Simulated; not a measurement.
Planning a run of the program on MgH2 (P4_2/mnm). The input:

```yaml
crystal:
  lattice:
    - [4.5168, 0.0, 0.0]
    - [0.0, 4.5168, 0.0]
    - [0.0, 0.0, 3.0205]
  atoms:
    - { symbol: Mg, position: [0.0, 0.0, 0.0] }
    - { symbol: Mg, position: [0.5, 0.5, 0.5] }
    - { symbol: H, position: [0.306, 0.306, 0.0] }
    - { symbol: H, position: [0.194, 0.806, 0.5] }
    - { symbol: H, position: [0.694, 0.694, 0.0] }
    - { symbol: H, position: [0.806, 0.194, 0.5] }
kpoints:
  mp_grid: { grid: [6, 6, 8] }
hamiltonian:
  xc: pbe
  pseudopotentials: { kind: paw, paw: { folder: soft_1 } }
scf:
  occupations: { method: fixed }
gw:
  n_empty_bands: 100
  ecut_chi: 150
  qp_bands: [v1, c1]
  qp_kpoints: []
  bse:
    transition_bands: [v4, c4]
    qp_source: scissors
    spin: both
    broadening: 0.15
    e_max: 11
    de: 0.1
    n_excitons: 12
    scissors: 2.143
```

```sh
dft run input.yaml --threads 4 --pin off --max-ram 138240MiB --backend cuda --events-out ev --progress --plain --runs-dir out --devices 1 --max-vram 26GiB
```

**Question.** How long will it take on 1 × NVIDIA H100 80GB HBM3 (shared by 3 runs) with 4 threads of AMD EPYC 7R13 (Zen 3), shared host, and how much memory?

It took 26 s; on shared hardware allow 13 s to 52 s. Peak host memory was 1.5 GiB. The sizes that set the cost: 1195 plane waves a state, 50 irreducible k points, 112 bands summed, 267 plane waves in the screening, 4624 rows in the electron-hole matrix and 6 SCF cycles.

The kernel grows as the square of the matrix size, and full diagonalisation as its cube.

[Paths, hosts, dates, memory and timing lines, banners, echoed tables and standing remarks are left out of the program output.]

[Logs are printed without paths, hosts, clocks, repeated set-up lines and the standing remarks that a program may print on its own settings, such as how far it seeks lower states.]

[Runs of the session that timed out or met a known fault of the program may be left out.]

[Cells called generated may have been cut or substituted from an entry of the Crystallography Open Database or the Materials Project.]

[Hosts, paths, dates, database ids (printed as entryN), source tags and the programs' standing remarks are cut or masked in the printed files.]
